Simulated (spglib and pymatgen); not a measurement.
Space group Fm-3m (No. 225); a = 12.0443 Å, b = 12.0443 Å, c = 12.0443 Å, α = 90.00°, β = 90.00°, γ = 90.00°

| atom | site | symmetry | x | y | z |
|---|---|---|---|---|---|
| Cs | 8c | -43m | 0.2500 | 0.2500 | 0.2500 |
| Y | 4a | m-3m | 0.0000 | 0.0000 | 0.0000 |
| Tl | 4b | m-3m | 0.5000 | 0.5000 | 0.5000 |
| Br | 24e | 4m.m | 0.0000 | 0.0000 | 0.2326 |

**Question.** List the strongest reflections for neutron radiation (λ = 1.5401 Å).

**Answer.** Simulated powder pattern, neutron, λ = 1.5401 Å (kinematic, ideal powder, no thermal factors, coherent scattering alone; the 30 strongest lines at most, above 1 %, up to 2θ = 90°):

| 2θ (°) | I/Imax (%) | hkl |
|---|---|---|
| 14.69 | 34 | (200) |
| 20.84 | 18 | (220) |
| 25.59 | 46 | (222) |
| 29.63 | 100 | (400) |
| 33.23 | 24 | (420) |
| 36.51 | 10 | (422) |
| 38.81 | 8.1 | (511)+(333) |
| 42.41 | 100 | (440) |
| 45.11 | 17 | (442)+(600) |
| 47.70 | 11 | (620) |
| 50.19 | 35 | (622) |
| 52.58 | 44 | (444) |
| 54.33 | 8.2 | (551)+(711) |
| 54.91 | 13 | (640) |
| 57.17 | 14 | (642) |
| 58.82 | 12 | (731)+(553) |
| 61.52 | 25 | (800) |
| 63.11 | 9.0 | (733) |
| 63.64 | 14 | (644)+(820) |
| 67.75 | 19 | (662) |
| 69.76 | 81 | (840) |
| 71.74 | 7.3 | (842) |
| 73.71 | 6.5 | (664) |
| 77.57 | 68 | (844) |
| 79.49 | 8.5 | (860)+(10 0 0) |
| 81.39 | 13 | (10 2 0)+(862) |
| 82.81 | 22 | (951)+(773) |
| 83.28 | 17 | (10 2 2)+(666) |
| 87.04 | 19 | (10 4 0)+(864) |
| 88.91 | 13 | (10 4 2) |

Structure: Materials Project mp-1112106, relaxed with DFT. (spglib and pymatgen; tolerance 0.01 Å.)
